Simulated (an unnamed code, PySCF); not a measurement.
Breaking a bond: NaH, singlet.

Methods: UHF/def2-SVP (unnamed code); RHF/def2-SVP (unnamed code); UKS-PBE0 = unnamed code with unrestricted PBE0/def2-SVP; RKS-PBE0 = unnamed code with restricted PBE0/def2-SVP; UKS-BLYP = unrestricted BLYP/def2-SVP in the unnamed code; RKS-BLYP = restricted BLYP/def2-SVP in the unnamed code; UKS-PBE = unnamed code with unrestricted PBE/def2-SVP; RKS-PBE = unnamed code with restricted PBE/def2-SVP; UKS-B3LYP/6-31G* = unrestricted B3LYP/6-31G*, spherical d in PySCF; RKS-B3LYP/6-31G* = restricted B3LYP/6-31G*, spherical d (PySCF).

Scanned distances (Å): 1.43, 1.53, 1.63, 1.68, 1.76, 1.81, 1.89, 1.93, 2.02, 2.04, 2.21, 2.38, 2.54, 2.84, 3.10, 3.45, 3.79, 4.15, 4.62, 5.14, 5.70, 6.68, 7.65.

Q: Where does the unrestricted solution first break spin symmetry (<S²> of 0.01 or more)?

A: UHF: between 2.21 and 2.38 Å; UKS-PBE0: between 2.54 and 2.84 Å; UKS-BLYP: between 2.84 and 3.10 Å; UKS-PBE: between 2.84 and 3.10 Å; UKS-B3LYP/6-31G*: between 2.54 and 2.84 Å.

```
R / Å  <S²> UHF  E(RHF) − E(UHF) / kJ/mol  <S²> UKS-PBE0  E(RKS-PBE0) − E(UKS-PBE0) / kJ/mol  <S²> UKS-BLYP  E(RKS-BLYP) − E(UKS-BLYP) / kJ/mol  <S²> UKS-PBE  E(RKS-PBE) − E(UKS-PBE) / kJ/mol  <S²> UKS-B3LYP/6-31G*  E(RKS-B3LYP/6-31G*) − E(UKS-B3LYP/6-31G*) / kJ/mol
-----  --------  ------------------------  -------------  ----------------------------------  -------------  ----------------------------------  ------------  --------------------------------  ---------------------  --------------------------------------------------
1.43       0.00                       0.0           0.00                                 0.0           0.00                                 0.0          0.00                               0.0                   0.00                                                 0.0
1.53       0.00                       0.0           0.00                                 0.0           0.00                                 0.0          0.00                               0.0                   0.00                                                 0.0
1.63       0.00                       0.0           0.00                                 0.0           0.00                                 0.0          0.00                               0.0                   0.00                                                 0.0
1.68       0.00                       0.0           0.00                                 0.0           0.00                                 0.0          0.00                               0.0                   0.00                                                 0.0
1.76       0.00                       0.0           0.00                                 0.0           0.00                                 0.0          0.00                               0.0                   0.00                                                 0.0
1.81       0.00                       0.0           0.00                                 0.0           0.00                                 0.0          0.00                               0.0                   0.00                                                 0.0
1.89       0.00                       0.0           0.00                                 0.0           0.00                                 0.0          0.00                               0.0                   0.00                                                 0.0
1.93       0.00                       0.0           0.00                                 0.0           0.00                                 0.0          0.00                               0.0                   0.00                                                 0.0
2.02       0.00                       0.0           0.00                                 0.0           0.00                                 0.0          0.00                               0.0                   0.00                                                 0.0
2.04       0.00                       0.0           0.00                                 0.0           0.00                                 0.0          0.00                               0.0                   0.00                                                 0.0
2.21       0.00                       0.0           0.00                                 0.0           0.00                                 0.0          0.00                               0.0                   0.00                                                 0.0
2.38       0.20                       1.3           0.00                                 0.0           0.00                                 0.0          0.00                               0.0                   0.00                                                 0.0
2.54       0.43                       7.4           0.00                                 0.0           0.00                                 0.0          0.00                               0.0                   0.00                                                 0.0
2.84       0.69                      29.1           0.15                                 1.0           0.00                                 0.0          0.00                               0.0                   0.11                                                 0.4
3.10       0.82                      54.0           0.37                                 6.6           0.22                                 1.6          0.22                               1.8                   0.33                                                 4.9
3.45       0.91                      90.6           0.58                                19.4           0.43                                 7.8          0.45                               8.4                   0.54                                                16.1
3.79       0.95                     125.9           0.73                                34.6           0.57                                15.5          0.60                              17.2                   0.67                                                29.3
4.15       0.98                     160.9           0.85                                51.6           0.67                                23.9          0.72                              27.1                   0.77                                                43.8
4.62       0.99                     201.4           0.96                                73.5           0.75                                33.8          0.82                              39.3                   0.86                                                61.4
5.14       1.00                     238.6           0.99                                94.8           0.81                                42.4          0.99                              51.2                   0.93                                                78.1
5.70       1.00                     270.1           1.00                               111.6           0.85                                49.1          1.00                              63.0                   0.99                                                93.0
6.68       1.00                     307.9           1.00                               139.3           0.88                                56.1          1.00                              74.5                   1.00                                               110.6
7.65       1.00                     330.9           1.00                               139.1           0.90                                59.6          1.00                              79.7                   1.00                                               119.6
```
